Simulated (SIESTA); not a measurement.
# SIESTA run on Hg (P1, 3 atoms in the cell): self-consistent single point

Level of theory: LDA PW92, numerical atomic orbitals TZP, PseudoDojo LDA standard norm-conserving potentials (rewritten from UPF to PSML) in SIESTA.

The input file:

```
# files in the folder: Hg.psml (PseudoDojo LDA standard)
SystemName  Hg
SystemLabel hg

NumberOfAtoms                3
NumberOfSpecies              1
%block ChemicalSpeciesLabel
  1 80 Hg
%endblock ChemicalSpeciesLabel
LatticeConstant              1.0 Ang
%block LatticeVectors
     5.466700000    0.000000000    0.000000000
    -2.733350000    4.734301000    0.000000000
     0.000000000    0.000000000    3.185220000
%endblock LatticeVectors
AtomicCoordinatesFormat      ScaledCartesian
%block AtomicCoordinatesAndAtomicSpecies
    -0.144588748    3.119677113    1.538104515  1
     2.775708725    1.612848525    1.584494059  1
     0.102230023    0.001775363    0.062618240  1
%endblock AtomicCoordinatesAndAtomicSpecies

XC.functional                LDA
XC.authors                   PW92
PAO.BasisSize                TZP
PAO.EnergyShift              0.01 Ry
MeshCutoff                   350 Ry
%block kgrid.MonkhorstPack
    5   0   0  0.0
    0   5   0  0.0
    0   0   7  0.0
%endblock kgrid.MonkhorstPack
OccupationFunction           FD
ElectronicTemperature        1160.45 K

MaxSCFIterations             150
SCF.Mixer.Method             Pulay
SCF.Mixer.Weight             0.1
SCF.Mixer.History            8
SCF.DM.Tolerance             1.0E-04
Diag.ParallelOverK           true
WriteForces                  true
Charge.Mulliken              end
```

Log, with long lists cut:

```
reinit: Reading from file input.fdf

reinit: System Name: Hg
reinit: System Label: hg

coor:   Atomic-coordinates input format  =     Cartesian coordinates
coor:                                          (in units of alat)

siesta: Atomic coordinates (Bohr) and species
siesta:     -0.27323   5.89534   2.90660  1        1
siesta:      5.24533   3.04784   2.99426  1        2
siesta:      0.19319   0.00335   0.11833  1        3

siesta: System type = bulk

initatomlists: Number of atoms, orbitals, and projectors:      3    75    75

siesta: ******************** Simulation parameters ****************************
redata: Spin configuration                          = none
redata: Time-Reversal Symmetry                      = T
redata: Number of Atomic Species                    =        1
redata: Mesh Cutoff                                 =   350.0000 Ry
redata: Net charge of the system                    =     0.0000 |e|
redata: Min. number of SCF Iter                     =        0
redata: Max. number of SCF Iter                     =      150
redata: SCF convergence failure will abort job
redata: SCF mix quantity                            = Hamiltonian
redata: Mix DM or H after convergence               =   F
redata: Recompute H after scf cycle                 =   F
redata: Mix DM in first SCF step                    =   T
redata: No kicks to SCF
redata: DM Mixing Weight for Kicks                  =     0.5000
redata: Require Harris convergence for SCF          =   F
redata: Harris energy tolerance for SCF             =     0.000100 eV
redata: Require DM convergence for SCF              =   T
redata: DM tolerance for SCF                        =     0.000100
redata: Require EDM convergence for SCF             =   F
redata: EDM tolerance for SCF                       =     0.001000 eV
redata: Require H convergence for SCF               =   T
redata: Hamiltonian tolerance for SCF               =     0.001000 eV
   [... lines left out ...]
diag: Parallel distribution                         =     1 x     1
diag: Used triangular part                          = Lower
diag: Absolute tolerance                            =  0.100E-15
diag: Orthogonalization factor                      =  0.100E-05
diag: Memory factor                                 =  1.0000

superc: Internal auxiliary supercell:     3 x     5 x     5  =      75
superc: Number of atoms, orbitals, and projectors:    225   5625   5625

                        Single-point calculation

superc: Internal auxiliary supercell:     3 x     5 x     5  =      75
superc: Number of atoms, orbitals, and projectors:    225   5625   5625

outcell: Unit cell vectors (Ang):
        5.466700    0.000000    0.000000
       -2.733350    4.734301    0.000000
        0.000000    0.000000    3.185220

outcell: Cell vector modules (Ang)   :    5.466700    5.466700    3.185220
outcell: Cell angles (23,13,12) (deg):     90.0000     90.0000    120.0000
outcell: Cell volume (Ang**3)        :     82.4367
new_DM -- step:     1
Initializing Density Matrix...

Attempting to read DM from file... Failed...
DM filled with atomic data:

InitMesh: MESH = 54 x 54 x 36 = 104976
InitMesh: Mesh cutoff (required, used) =   350.000   353.043 Ry

stepf: Fermi-Dirac step function
        iscf     Eharris(eV)        E_KS(eV)     FreeEng(eV)     dDmax    Ef(eV) dHmax(eV)
   scf:    1   -13567.404590   -13565.709717   -13565.749364  3.263678  1.763778 25.469878
   scf:    2   -13596.894286   -13582.037383   -13582.066074  0.547653  1.116391 19.094683
   scf:    3   -13611.208691   -13600.768969   -13600.783356  1.240596 -0.103370  2.560559
   scf:    4   -13600.357967   -13600.764981   -13600.779386  0.247162 -0.358848  1.742280
   scf:    5   -13601.092218   -13600.972226   -13600.986349  0.172856 -0.430312  0.249961
   scf:    6   -13600.865858   -13600.926812   -13600.940965  0.050563 -0.449371  0.985938
   scf:    7   -13600.982694   -13600.972655   -13600.986894  0.095603 -0.449739  0.216168
   scf:    8   -13600.972753   -13600.972704   -13600.986947  0.000378 -0.449817  0.217526
   scf:    9   -13600.976199   -13600.974743   -13600.988963  0.012221 -0.455890  0.060261
   scf:   10   -13600.975006   -13600.974909   -13600.989132  0.003674 -0.458760  0.009430
mix: Pulay -- inversion failed, > SVD [rank/size] 5 / 7
   scf:   11   -13600.974916   -13600.974913   -13600.989135  0.000676 -0.459010  0.000213
   scf:   12   -13600.974912   -13600.974913   -13600.989135  0.000080 -0.459106  0.001036
   scf:   13   -13600.974913   -13600.974913   -13600.989135  0.000076 -0.459085  0.000274
SCF Convergence by DM+H criterion
max |DM_out - DM_in|         :     0.0000764836
max |H_out - H_in|      (eV) :     0.0002742389
SCF cycle converged after 13 iterations

Using DM_out to compute the final energy and forces

siesta: E_KS(eV) =           -13600.9749

siesta: E_KS - E_eggbox =    -13600.9749

siesta: Atomic forces (eV/Ang):
     1    0.544230    0.182988    0.053814
     2   -0.121468   -0.178345    0.067555
     3   -0.399705   -0.007934   -0.114283
   Tot    0.023057   -0.003290    0.007087
   Max    0.544230
   Res    0.248681    sqrt( Sum f_i^2 / 3N )
   Max    0.544230    constrained

Stress tensor Voigt[x,y,z,yz,xz,xy] (kbar):      178.44      172.92      177.13        0.03        2.85        3.66
(Free)E + p*V (eV/cell)   -13610.0533
Target enthalpy (eV/cell)   -13600.9891

siesta: Program's energy decomposition (eV):
siesta: Ebs     =     -2074.059954
siesta: Eions   =     17894.707018
siesta: Ena     =      1892.118436
siesta: Ekin    =      3894.282261
siesta: Enl     =       474.757083
siesta: Eso     =         0.000000
siesta: Edftu   =         0.000000
siesta: DEna    =       257.190972
siesta: DUscf   =        15.023532
siesta: DUext   =         0.000000
siesta: Ex      =     -2067.202663
siesta: Ec      =      -172.437516
siesta: Exc     =     -2239.640179
siesta: Eharris =    -13600.974913
siesta: Etot    =    -13600.974913
siesta: FreeEng =    -13600.989135

siesta: Atomic forces (eV/Ang):
siesta:      1    0.544230    0.182988    0.053814
siesta:      2   -0.121468   -0.178345    0.067555
siesta:      3   -0.399705   -0.007934   -0.114283
siesta: ----------------------------------------
siesta:    Tot    0.023057   -0.003290    0.007087

siesta: Stress tensor (static) (eV/Ang**3):
siesta:     0.111376    0.002283    0.001781
siesta:     0.002283    0.107927    0.000019
siesta:     0.001781    0.000019    0.110558

siesta: Cell volume =         82.436689 Ang**3

siesta: Pressure (static):
siesta:                Solid            Molecule  Units
siesta:          -0.00119755         -0.00119692  Ry/Bohr**3
siesta:          -0.10995357         -0.10989620  eV/Ang**3
siesta:        -176.16503686       -176.07312729  kBar

mulliken: Atomic and Orbital Populations:

Species: Hg
Atom  Qatom  Qorb
               5s      6s      6s      6s      5py     5pz     5px     6py
               6pz     6px     5dxy    5dyz    5dz2    5dxz    5dx2-y2 5dxy
               5dyz    5dz2    5dxz    5dx2-y2 5dxy    5dyz    5dz2    5dxz
               5dx2-y2
   1 19.989   2.000   2.318  -1.457   0.672   2.000   2.000   2.000   0.182
              0.174   0.186   1.983   2.061   1.909   2.062   1.997  -0.006

              0.012  -0.037   0.014  -0.009   0.001  -0.079   0.094  -0.083

             -0.006
   2 19.990   2.000   2.316  -1.470   0.691   2.000   2.000   2.000   0.180
              0.172   0.185   1.988   2.064   1.909   2.067   1.995  -0.007

              0.012  -0.038   0.012  -0.011  -0.001  -0.082   0.094  -0.085

             -0.002
   3 20.021   2.000   2.424  -1.503   0.664   2.000   2.000   2.000   0.158
              0.180   0.153   2.052   2.050   1.954   2.055   2.053  -0.001

             -0.004  -0.025   0.001  -0.004  -0.059  -0.054   0.047  -0.063

             -0.056

mulliken: Qtot =       60.000

Mulliken Atomic Populations:
Atom #   charge [q] valence [e]  Species
     1     0.011142   19.988858  Hg
     2     0.009505   19.990495  Hg
     3    -0.020646   20.020646  Hg
 Total    -0.000000
```

The run converged in 13 iterations.

The starting cell comes from a database of computed structures (which also holds hypothetical and non-ambient phases and stackings), without a prior relaxation at this level. Its atoms were displaced at random from the sites of space group no. 191. Values carry the incompleteness of an atom-centred basis. With a pressure of about -18 GPa the cell is away from its equilibrium volume at this level.
